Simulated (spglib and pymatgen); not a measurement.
# CeGaCu4: a form to analyse

An unreduced description of a crystal follows.

```cif
data_CeCu4Ga
_chemical_formula_sum 'Ce1 Cu4 Ga1'
_space_group_name_H-M_alt 'P 1'
_space_group_IT_number 1
_cell_length_a 4.14443
_cell_length_b 6.58477
_cell_length_c 6.58262
_cell_angle_alpha 45.735
_cell_angle_beta 50.979
_cell_angle_gamma 50.994
loop_
_space_group_symop_operation_xyz
  'x, y, z'
loop_
_atom_site_label
_atom_site_type_symbol
_atom_site_fract_x
_atom_site_fract_y
_atom_site_fract_z
_atom_site_occupancy
Ce1 Ce 0.32629 0.41122 0.00540 1
Cu1 Cu 0.82629 0.91122 0.50540 1
Cu2 Cu 0.65621 0.75138 0.33532 1
Cu3 Cu 0.99637 0.07106 0.67548 1
Cu4 Cu 0.32629 0.91122 0.00540 1
Ga1 Ga 0.32629 0.41122 0.50540 1
```

**Question.** Find the space group, the conventional cell and the occupied Wyckoff positions.

**Answer.** Orthorhombic, point group mmm, Pearson symbol oS12; the primitive cell holds 6 atoms. Sites, in one of the equivalent choices of origin:

Space group Cmmm (No. 65); a = 5.1142 Å, b = 8.8644 Å, c = 4.1444 Å, α = β = γ = 90.00°

```json
[
 {"atom": "Ce", "site": "2b", "symmetry": "mmm", "x": "0.0000", "y": "0.5000", "z": "0.0000"},
 {"atom": "Ga", "site": "2d", "symmetry": "mmm", "x": "0.5000", "y": "0.5000", "z": "0.5000"},
 {"atom": "Cu", "site": "4i", "symmetry": "m2m", "x": "0.0000", "y": "0.1701", "z": "0.0000"},
 {"atom": "Cu", "site": "4f", "symmetry": "..2/m", "x": "0.2500", "y": "0.2500", "z": "0.5000"}
]
```

Structure: Materials Project mp-1226702, relaxed with DFT. Analysis: spglib and pymatgen, 0.01 Å.
